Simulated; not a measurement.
# A frame of glassy nearly rigid 91GeO2-6Al2O3-3Sc2O3 (mol %) from 2500 K (102 atoms): where an added charge goes, part 2 of 5

Does an extra electron or hole in a frame of glassy nearly rigid 91GeO2-6Al2O3-3Sc2O3 (mol %) from 2500 K (102 atoms) stay spread out, or do the atoms trap it?

Kohn-Sham DFT, r2SCAN, PAW (set soft_1), plane waves.

The cell: 29 Ge, 4 Al, 2 Sc and 67 O. The network of bonds at the start is that of the classical potential that made the cell. The Brillouin zone is sampled at Γ only, in a cell whose shortest periodic width is 12 Å.

So far. Step 2 (Single point at the start): The r.m.s. force at the start is 2.6 eV/Å. Step 3 (Relaxation): The relaxation converged after 14 steps, 37.6 eV below its start, with a largest force component of 0.045 eV/Å.

**4. Single point at the relaxed geometry**

One more single point at the end of the walk gives the fuller output and checks the residual forces.

Input file input.yaml:

```yaml
crystal:
  lattice:
    - [11.5695, 0.0, 0.0]
    - [0.0, 11.5695, 0.0]
    - [0.0, 0.0, 11.5695]
  atoms:
    - { symbol: Ge, position: [0.07864, 0.64678, 0.9226] }
    - { symbol: Ge, position: [0.89622, 0.50924, 0.10142] }
    - { symbol: Ge, position: [0.72832, 0.3749, 0.59586] }
    - { symbol: Ge, position: [0.51853, 0.23389, 0.03256] }
    - { symbol: Ge, position: [0.8096, 0.53848, 0.37817] }
    - { symbol: Ge, position: [0.67191, 0.09025, 0.20543] }
    [... 90 atom lines left out ...]
    - { symbol: O, position: [0.95028, 0.14386, 0.02185] }
    - { symbol: O, position: [0.70128, 0.74181, 0.00986] }
    - { symbol: O, position: [0.52781, 0.62562, 0.64025] }
    - { symbol: O, position: [0.41616, 0.53717, 0.28259] }
    - { symbol: O, position: [0.93989, 0.84985, 0.61959] }
    - { symbol: O, position: [0.57721, 0.92923, 0.83834] }
kpoints:
  mp_grid: { grid: [1, 1, 1] }
hamiltonian:
  xc: r2scan
  pseudopotentials: { kind: paw, paw: { folder: soft_1 } }
scf:
  occupations: { method: fermi_dirac, width: 0.05 }
output:
  forces: true
  stress: true
  populations: intrinsic
  dos:
    method: { smearing: { sigma: 0.1 } }
    de: 0.1
    projected: { site_lists: { Al: [Al], Ge: [Ge], O: [O], Sc: [Sc] } }
  eigenvalues: true
  write_density: true
  write_potential: true
  volumetric_format: npy
```

Launch:

```console
> dft run input.yaml --threads 4 --pin off --max-ram 15872MiB --backend cpu --events-out ev --progress --plain --runs-dir out
```

Numbers of over 12 decimals in the logs are rounded to 6 here.

Log:

```text
[...]
Crystal: 102 atoms, lattice volume = 1548.616 Å³
Basis set: ecut = 500 eV, 39127 PW (Γ), exchange–correlation on 360×360×360 points (64 copies of the dense FFT grid, shifted against one another)
Bands: 523, of which v1, the nominal top of the filled ones, is band 421 counted from 1 (420 counted from 0)
Symmetry: 1 space group operations
[...]
k-points: 1
[...]
SCF iter   1: F=—  HF=-169365.331114 eV  |F-HF|=—  |Δ(HF+E_count)|=         —  Δρ=9.86e-2  dr2=1.10e2  dr2_τ=1.12e1  ethr=3.10e-3  ⟨swp⟩=6.0  Hψ=2063  notcnv=0  defer=47
[...]
SCF iter  13: F=-169340.726417 eV  HF=-169340.726417 eV  |F-HF|=2.74e-8  |Δ(HF+E_count)|=   1.11e-7  Δρ=1.10e-6  dr2=2.11e-8  dr2_τ=1.85e-9  ethr=1.19e-11  ⟨swp⟩=9.0  Hψ=3546  notcnv=0
SCF 1 converged in 13 iterations: F = -169340.726417 eV  dr2 = 2.11e-8
[...]
WARN: The input density's exchange-correlation potential varies sharply where the density is thin. Do not read a vacuum level from v_tot or v_xc, or from such a field of the output density. On a cell that repeats whose density bears no net charge and no dipole along the vacuum's axis use v_es (v_loc + v_h of the components); [...]
SCF converged after 13 iterations
Free energy (F): -169340.726417 eV
[...]
Internal energy: -169340.726417 eV  (E = F + TS)
E sigma→0 (E₀):  -169340.726417 eV
Fermi energy:    4.371994 eV
[...]
--- Forces (eV/Å), atoms counted from 1 ---
  atom   1  Ge     0.00724158     0.00902165    -0.00963927
  atom   2  Ge     0.01336913     0.00614478     0.02958412
  atom   3  Ge     0.03080954    -0.00131615     0.02223031
  atom   4  Ge    -0.02098717    -0.00287816    -0.00860160
  atom   5  Ge     0.02430320     0.02930584    -0.01158242
  atom   6  Ge    -0.01104041    -0.01229429    -0.00637752
  atom   7  Ge    -0.00130674     0.00438712    -0.00835615
  atom   8  Ge     0.00049095    -0.00769735    -0.00727783
  atom   9  Ge    -0.00922347     0.01883497    -0.00674252
  atom  10  Ge    -0.00477312    -0.02038594     0.01542825
  atom  11  Ge    -0.02029817    -0.00882408     0.01272525
  atom  12  Ge     0.00538392     0.00181771     0.01335656
  atom  13  Ge    -0.02156109     0.00344865     0.01085285
  atom  14  Ge    -0.01650345    -0.01853756    -0.02036519
[...]
atom 101  O      0.01257247    -0.01302246     0.01435274
  atom 102  O     -0.00466918     0.00096080     0.00156535
  max |Σ_I F_I| component: 5.23e-5 eV/Å
--- Stress (GPa, compression-positive) ---
       -4.562076      -0.579753      -1.259793
       -0.579743      -4.457185      -1.302886
       -1.259801      -1.302889      -3.198380
  P = ⅓ Tr σ = -4.0725 GPa (-40.725 kbar)
--- Band table (eV) ---
[...]
--- intrinsic populations: 102 sites ---
  site symbol       q [e]
     0     Ge     12.4128
     1     Ge     12.4021
     2     Ge     12.4776
[...]
101      O      6.7861
  spilling = 0.000000 (of n_electrons = 842.000000)
```

Elapsed: 2 min, on 4 threads of Arm Neoverse V1, shared host; peak memory 4.9 GiB; 7.8 min of CPU time.

The program notes that the exchange-correlation potential is rough where the density is thin.

The run gave:

```
free energy                                      : -169340.7264 eV
free energy per atom                             : -1660.2032 eV/atom
SCF cycles                                       : 13
pressure                                         : -4.073 GPa
r.m.s. force component                           : 0.0123 eV/Å
longest force                                    : 0.04899 eV/Å
Fermi energy                                     : 4.372 eV
gap (highest filled to lowest empty level) : 2.786 eV
```

Intrinsic-atomic-orbital charges by element and coordination:

| element | coordination | atoms | mean charge (e) | spread | least | most |
| --- | --- | --- | --- | --- | --- | --- |
| Al | all | 4 | 1.41 | 0.0116 | 1.39 | 1.42 |
| Ge | all | 29 | 1.57 | 0.0224 | 1.52 | 1.60 |
| Ge | 4 | 26 | 1.57 | 0.0198 | 1.53 | 1.60 |
| Ge | 5 | 3 | 1.53 | 0.0077 | 1.52 | 1.54 |
| O | all | 67 | -0.804 | 0.0383 | -0.892 | -0.707 |
| O | 2 | 56 | -0.803 | 0.0384 | -0.892 | -0.707 |
| O | 3 | 11 | -0.806 | 0.0377 | -0.881 | -0.754 |
| Sc | all | 2 | 1.38 | 0.0168 | 1.36 | 1.39 |

States in the cell by windows of 1 eV, zero at the Fermi level; the larger projections on atomic orbitals stand beside the total:

| from (eV) | to (eV) | total | O p | Ge p | Ge s |
| --- | --- | --- | --- | --- | --- |
| -14 | -12 | 0.0 | 0.0 | 0.0 | 0.0 |
| -12 | -11 | 3.5 | 1.8 | 0.1 | 1.3 |
| -11 | -10 | 15.4 | 8.2 | 0.6 | 5.4 |
| -10 | -9 | 14.8 | 8.3 | 0.9 | 4.2 |
| -9 | -8 | 13.9 | 8.4 | 1.2 | 2.9 |
| -8 | -7 | 18.5 | 12.7 | 2.8 | 1.5 |
| -7 | -6 | 47.9 | 35.6 | 9.4 | 0.5 |
| -6 | -5 | 35.0 | 27.0 | 4.9 | 0.4 |
| -5 | -4 | 52.6 | 44.3 | 3.9 | 0.3 |
| -4 | -3 | 86.4 | 79.7 | 2.4 | 0.2 |
| -3 | -2 | 96.5 | 92.5 | 1.0 | 0.1 |
| -2 | -1 | 17.5 | 16.8 | 0.2 | 0.0 |
| -1 | 1 | 0.0 | 0.0 | 0.0 | 0.0 |
| 1 | 2 | 2.0 | 0.3 | 0.1 | 1.0 |
| 2 | 3 | 8.1 | 1.5 | 0.8 | 2.7 |
| 3 | 4 | 21.5 | 3.7 | 2.0 | 4.9 |
| 4 | 5 | 21.9 | 4.4 | 3.0 | 5.3 |

Between -26 and -14 eV lie 315 more states.

The stored curve holds about 717 of the 842 electrons; the rest, give or take the few that broadening carries across the Fermi level, lie in deeper levels below its range.

The levels nearest the highest filled one (over half full), pooled over k-points and spins:

| level less the highest filled one (eV) | occupation |
| --- | --- |
| -0.482 | 2 |
| -0.446 | 2 |
| -0.296 | 2 |
| -0.268 | 2 |
| -0.234 | 2 |
| 0 | 2 |
| 2.79 | 0 |
| 4.06 | 0 |
| 4.17 | 0 |
| 4.22 | 0 |
| 4.30 | 0 |
| 4.41 | 0 |

Valence density in the ab plane at fractional z = 0.364, with atoms of Ge and Al and Sc and O within 0.2 Å of it. It is the smooth field of the valence electrons, not physical close to the nuclei.

Values in e/Å³, 13 rows by 16 columns, each cell a mean:
```
 2  0  0  0  0  0  0  0  0  0  0  0  0  0  1  4
 0  0  0  0  1  3  1  0  0  0  0  0  0  0  0  1
 1  0  0  0  0  1  0  0  0  1  8  2  0  0  0  2
 1  0  0  0  0  0  0  0  0  0  2  1  0  0  0  2
 0  0  2  1  0  0  0  0  0  0  1  1  0  0  0  0
 0  0  3  3  0  0  0  0  0  0  0  1  5  8  0  0
 0  0  0  0  0  0  0  0  1  1  0  0  3  4  0  0
 0  0  0  1  1  0  0  0  3  2  0  1  1  0  0  0
 0  0  0  1  1  0  0  1  2  0  0  0  0  0  0  0
 0  0  2  6  0  0  0  1  1  0  0  0  0  0  0  0
 0  0  1  3  1  1  2 17  2  0  0  0  0  0  2  3
 0  0  0  0  1  2  1  5  1  0  0  0  0  0  4  4
 1  0  0  0  0  0  0  0  0  0  0  0  0  0  0  1
```
Columns run along a (11.6 Å), rows up along b (11.6 Å). Atoms in or near the plane, at fractional coordinates: Ge at (0.81, 0.54), Ge at (0.46, 0.16), Al at (0.29, 0.50), Sc at (0.93, 0.13), O at (0.18, 0.59), O at (0.98, 0.96).

Electrostatic potential energy in the ab plane at fractional z = 0.364, with atoms of Ge and Al and Sc and O within 0.2 Å of it. With pseudopotentials it is smooth inside the atoms' cores, unlike the true potential.

Values in eV, 13 rows by 16 columns, each cell a mean:
```
-13   9  10  10  10   7   9  10  10  10   9   9  10   8   3 -26
  4   8  10  10   0 -25   0   8   9   5  -2   2   7   7   4   0
 -3   8  10  10   8   2   4   7   7  -7 -17 -15   4   8   6 -11
 -4   6   9  10  10   9   8   9   8  -1 -12  -7   5   8   8 -11
 -1   0  -7  -3   8   8   9   9   9   8   3  -7   2   1   6   6
  4   4 -18 -18  -5  -3   6   8   6   6   7  -1 -16 -17  -3   6
  9  10   8  -3   3  -4   2   1 -16 -13   3   1 -13 -15   0   8
 10  10   9  -1  -5   0   6  -1 -25 -21   2   0   2   6   8  10
  9   8   5  -5   3   9   9  -4 -11   3   8  10  10  10   9   8
  6   4 -14 -17  -5   7   4 -10  -7   9  10  11  10   8   4   3
 -2   3 -10 -15 -10  -7 -11 -14 -12   6   9  10   9   2 -20 -22
 -4   6   6   6  -4 -12  -6 -14  -6   7   9  10   9   0 -25 -27
  2   9   9  10  10  10   8   6   8  10  10  10  10   7   1  -9
```
Columns run along a (11.6 Å; values clipped at the 3rd and 97th percentile), rows up along b (11.6 Å). Atoms in or near the plane, at fractional coordinates: Ge at (0.81, 0.54), Ge at (0.46, 0.16), Al at (0.29, 0.50), Sc at (0.93, 0.13), O at (0.18, 0.59), O at (0.98, 0.96).

Filled and empty levels are parted by 2.79 eV (at Γ alone); a semilocal functional tends to put such gaps too low. In a disordered cell it changes from sample to sample, and tail or defect levels can set it. Mean intrinsic-atomic-orbital charges: Al +1.41, Ge +1.57, O -0.80, Sc +1.38 e. The largest share in the top eV of filled states is O p (97 % of the projected weight), and in the lowest eV of empty states Ge s (49 % of the projected weight).

**5. An extra electron, atoms held**

The electron count changes by one with the atoms held: a vertical process, on a uniform background, with spin and a narrow Fermi–Dirac smearing. Its energy against the neutral cell hangs on the program's zero of potential.

Input file input.yaml:

```yaml
crystal:
  lattice:
    - [11.5695, 0.0, 0.0]
    - [0.0, 11.5695, 0.0]
    - [0.0, 0.0, 11.5695]
  atoms:
    [... the 102 atom lines of step 4 ...]
total_charge: -1
kpoints:
  mp_grid: { grid: [1, 1, 1] }
hamiltonian:
  xc: r2scan
  pseudopotentials: { kind: paw, paw: { folder: soft_1 } }
scf:
  occupations: { method: fermi_dirac, width: 0.01 }
  lower_state_search: "off"
output:
  forces: true
  stress: true
  populations: intrinsic
  dos:
    method: { smearing: { sigma: 0.08 } }
    de: 0.1
    projected: { site_lists: { Al: [Al], Ge: [Ge], O: [O], Sc: [Sc] } }
  eigenvalues: true
  write_density: true
  write_potential: true
  volumetric_format: npy
magnetization:
  spin_polarized: true
  initial_magnetization: 1
```

Log:

```text
[...]
Crystal: 102 atoms, lattice volume = 1548.616 Å³
Basis set: ecut = 500 eV, 39127 PW (Γ), exchange–correlation on 360×360×360 points (64 copies of the dense FFT grid, shifted against one another)
Bands: 524, of which v1, the nominal top of the filled ones, is band 422 counted from 1 (421 counted from 0)
Symmetry: 1 space group operations
[...]
k-points: 1
[...]
Starting moments: Σ|m| = 1 μB on 102 of 102 sites
[...]
SCF iter   1: F=-169293.559114 eV  HF=-169357.477670 eV  |F-HF|=6.39e1  |Δ(HF+E_count)|=         —  Δρ=4.85e-2 (↑4.85e-2 ↓4.84e-2)  dr2=1.13e2  dr2_τ=2.78e0  dr2_m=2.98e-1  M=1.000 μB ∫|m|=1.094 μB  β_m=1.00  ethr=3.10e-3  ⟨swp⟩=6.0  Hψ=4120  notcnv=0  defer=103
[...]
spin=Collinear: Resta preconditioning applied to the charge; magnetization (m = ρ↑ − ρ↓) channel mixes plain (no charge-response kernel on spin).
SCF iter   2: F=-169327.387353 eV  HF=-169337.964205 eV  |F-HF|=1.06e1  |Δ(HF+E_count)|=         —  Δρ=2.96e-2 (↑2.95e-2 ↓2.96e-2)  dr2=3.45e1  dr2_τ=2.75e-1  dr2_m=1.99e-1  M=0.525 μB ∫|m|=0.626 μB  β_m=0.30  ethr=3.10e-3  ⟨swp⟩=3.0  Hψ=2088  notcnv=0  defer=186
[...]
SCF iter  12: F=-169334.966714 eV  HF=-169334.965792 eV  |F-HF|=9.22e-4  |Δ(HF+E_count)|=   7.46e-4  Δρ=2.15e-4 (↑2.15e-4 ↓2.14e-4)  dr2=1.91e-6  dr2_τ=7.99e-6  dr2_m=6.54e-4  M=0.778 μB ∫|m|=0.895 μB  β_m=1.20  ethr=1.45e-9  ⟨swp⟩=3.0  Hψ=2432  notcnv=0  defer=188
[...]
spin-set hold released at iteration 12 (site moments contracting): the magnetisation degrees of freedom join the quasi-Newton model from the next iteration; the mixer history was flushed
SCF iter  13: F=-169334.967285 eV  HF=-169334.967137 eV  |F-HF|=1.48e-4  |Δ(HF+E_count)|=   1.35e-3  Δρ=8.57e-5 (↑8.57e-5 ↓8.09e-5)  dr2=7.75e-6  dr2_τ=4.36e-6  dr2_m=9.80e-5  M=0.875 μB ∫|m|=1.024 μB  β_m=1.20  ethr=2.27e-10  ⟨swp⟩=5.0  Hψ=2881  notcnv=0  defer=188  κ⁻¹=1.0e0(r=1)
[...]
SCF iter  20: F=-169334.967397 eV  HF=-169334.967397 eV  |F-HF|=1.75e-8  |Δ(HF+E_count)|=   4.28e-9  Δρ=2.21e-7 (↑2.21e-7 ↓2.21e-7)  dr2=4.06e-9  dr2_τ=2.45e-11  dr2_m=1.00e-10  M=0.916 μB ∫|m|=1.088 μB  ethr=1.96e-12  ⟨swp⟩=8.0  Hψ=5308  notcnv=0
SCF 1 converged in 20 iterations: F = -169334.967397 eV  dr2 = 4.06e-9
[...]
this state was not tested for a lower state beside it, because the mixer in use, unlike msr1, does not test its closes by its own steps (another_mixer; see scf.mixing.algorithm and scf.lower_state_search)
SCF converged after 20 iterations
Magnetization: 0.9165 μB (421.9582 up, 421.0418 down)
Absolute magnetization: 1.0222 μB (∫|ρ↑−ρ↓|, with the PAW one-centre terms)
[...]
Per-site moments (μB) at R_I (Å): [(0.00275738, 0.710432), (0.00635605, 0.720689), (0.00408223, 0.729924), (0.00220356, 0.713814), (0.00298634, 0.717354), [...]
Free energy (F): -169334.967397 eV
[...]
Internal energy: -169334.963927 eV  (E = F + TS)
E sigma→0 (E₀):  -169334.965662 eV
Entropy (-TS):   -0.003470 eV (-0.034 meV/atom)
Fermi energy:    5.788227 eV
[...]
--- Forces (eV/Å), atoms counted from 1 ---
  atom   1  Ge    -0.05969217     0.01868851     0.04041607
  atom   2  Ge     0.04234543    -0.07937057     0.03578092
  atom   3  Ge     0.11636156    -0.06010309     0.01755241
  atom   4  Ge    -0.02913974    -0.00694705    -0.02720608
  atom   5  Ge    -0.00992681     0.01160178    -0.10443828
  atom   6  Ge     0.05913933    -0.01121740    -0.01929278
  atom   7  Ge    -0.15098467    -0.05800608    -0.00414407
  atom   8  Ge     0.08182279    -0.01965691     0.07252499
  atom   9  Ge     0.00182173     0.11754994     0.05496366
  atom  10  Ge    -0.08245483     0.02984672     0.12418909
  atom  11  Ge    -0.02733784     0.07963662    -0.02933970
  atom  12  Ge    -0.08952074    -0.05731164     0.03116705
  atom  13  Ge    -0.10903792    -0.06176275     0.04323813
  atom  14  Ge     0.02042728     0.01043854     0.05186722
[...]
atom 101  O     -0.00183222    -0.04971815     0.06571704
  atom 102  O     -0.03825092    -0.01828910     0.02939046
  max |Σ_I F_I| component: 2.90e-5 eV/Å
--- Stress (GPa, compression-positive) ---
       -3.906406      -0.566304      -1.212367
       -0.566299      -3.706110      -1.221979
       -1.212374      -1.221981      -2.486286
  P = ⅓ Tr σ = -3.3663 GPa (-33.663 kbar)
--- Band table (eV) ---
[...]
--- intrinsic populations: 102 sites ---
  site symbol       q [e]    m [muB]
     0     Ge     12.4300     0.0139
     1     Ge     12.4300     0.0263
     2     Ge     12.4946     0.0161
[...]
101      O      6.7916     0.0056
  spilling = -0.000000 (of n_electrons = 843.000000)
```

Elapsed: 6.7 min, on 4 threads; peak memory 7.1 GiB.

The program notes that the stability of the SCF solution was not settled.

An extra electron, atoms held: the energy stands 5.76 eV above that of the reference, with a moment of 0.92 μB.

The levels nearest the highest filled one (over half full), pooled over k-points and spins:

| level less the highest filled one (eV) | occupation |
| --- | --- |
| -3.03 | 1 |
| -2.79 | 1 |
| -2.79 | 1 |
| 0 | 0.958 |
| 0.0627 | 0.042 |
| 1.30 | 0 |
| 1.34 | 0 |
| 1.39 | 0 |

Spin density in the ab plane at fractional z = 0.364, with atoms of Ge and Al and Sc and O within 0.2 Å of it.

Values in units of 1e-3 e/Å³, 13 rows by 16 columns, each cell a mean:
```
 1.6  0.1  0.2  0.2  0.0  0.0  0.3  0.4  0.2  0.2  0.4  0.3  0.1  0.2  0.2  8.3
 0.1  0.1  0.1  0.1  0.3  2.6  0.1  0.3  0.0  0.5  1.7  0.7 -0.1  0.1  0.3  0.3
 0.0  0.1  0.1  0.1  0.0  0.3  0.2  0.2 -0.1  1.2  0.7  1.4  0.2  0.1  0.1 -0.1
-0.1  0.4  0.2  0.1  0.2  0.2  0.3  0.2  0.3  1.4  1.2  0.5  0.2  0.3  0.1 -0.3
 1.0  0.6  0.4 -0.1  0.2  0.3  0.2  0.2  0.4  0.4  0.2  2.2  0.4  1.9  0.7  0.3
 0.4  0.1  1.6 -0.2  0.5  0.4  0.2  0.2  0.4  0.6  0.3  0.9  1.6  1.2  0.7  0.0
 0.1  0.1  0.0  0.2  0.3  0.3  0.3  0.1  0.2  0.7  1.0  1.3  1.4  1.0  0.4  0.0
 0.2  0.2  0.0  0.1  0.2  0.4  0.3  0.1  0.2  0.2  0.5  0.0 -0.2  0.3  0.4  0.2
 0.4  0.5  0.4  0.5  0.1  0.1  0.1  0.0 -0.1  0.1  0.3  0.3  0.1  0.2  0.4  0.4
 0.6  1.9  4.0  0.3  0.5  0.0  0.1  0.2  0.1  0.1  0.1  0.2  0.2  0.4  0.5  0.4
 0.7  2.6  6.8  3.6  1.6  1.8  0.8 -1.7  0.3  0.1  0.1  0.1  0.2  0.5  0.7  1.2
 0.8  1.4  2.3  1.1  1.1  0.4  2.3  2.0  0.4  0.0  0.1  0.1  0.1  0.3  0.2  0.5
 0.2  0.5  0.5  0.3  0.1  0.3  1.0  1.0  0.1  0.0  0.2  0.2  0.2  0.2  0.0  0.2
```
Columns run along a (11.6 Å), rows up along b (11.6 Å). Atoms in or near the plane, at fractional coordinates: Ge at (0.81, 0.54), Ge at (0.46, 0.16), Al at (0.29, 0.50), Sc at (0.93, 0.13), O at (0.18, 0.59), O at (0.98, 0.96).

(Continued in part 3 of 5.)

[Logs are printed without paths, hosts, clocks, repeated set-up lines and the standing remarks that a program may print on its own settings, such as how far it seeks lower states.]

[Hosts, paths, dates, database ids (printed as entryN), source tags and the programs' standing remarks are cut or masked in the printed files.]
